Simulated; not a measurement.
Predicting one run from its neighbours: the energy against the cutoff, Si (R-3m, 2 atoms in the cell)

```
CELL_PARAMETERS angstrom
      0.00000     2.70735     2.70735
      2.70735     0.00000     2.70735
      2.70735     2.70735     0.00000
ATOMIC_POSITIONS crystal
  Si 0.00533 0.00533 0.00533
  Si 0.25000 0.25000 0.25000
```

Computed with PBEsol, default PAW files made with PBE (plane waves).

Base settings: basis.ecutwfc = 420 eV; kpoints.mp_grid.grid = 8 8 8; hamiltonian.xc = pbesol; hamiltonian.pseudopotentials = {kind: paw} (the program's default PAW files); scf.occupations.method = fermi_dirac; scf.occupations.width = 0.01 eV.

The last step of the ladder, which sets the zero, is basis.ecutwfc = 1010 eV.

The starting cell has typed, rounded lattice constants, without a prior relaxation at this level. Its lattice was rescaled by up to half a per cent. One atom was moved a little off its site on purpose.

An empirical form for the window shown: the miss falls exponentially with the largest wave vector, which goes as √cutoff: ln(ΔF) = a + b·√cutoff.

| basis.ecutwfc | √cutoff (√eV) | F less the last step's (meV/atom) | ln of it |
|---|---|---|---|
| 190 eV | 13.784 | 196.43 | 5.280 |
| 210 eV | 14.491 | 130.73 | 4.873 |
| 230 eV | 15.166 | 87.14 | 4.468 |
| 250 eV | 15.811 | ? | ? |
| 295 eV | 17.176 | 23.92 | 3.175 |

Fit the line to the 4 rows given and predict the withheld one.

Means: x̄ = 15.154, ȳ = 4.4490. Σ(x − x̄)(y − ȳ) = -3.995 and Σ(x − x̄)² = 6.405, so b = -0.6238 and a = ȳ − b·x̄ = 13.902; ΔF halves for each 1.11 in √cutoff. The largest residual of the fitted rows is 0.027. At x = 15.811 the line gives 4.039, that is 56.8 meV/atom. The run gave 60.06 meV/atom, a miss of 3.26 meV/atom (5 %). The table is a window of a longer ladder. The rows were chosen because the form fits them, the withheld one included, so this shows the method and is no test of the form.

Left out of this page: 10 runs of the series outside the window shown, repeating another row's setting, or not comparable.

Keys are those of the program.
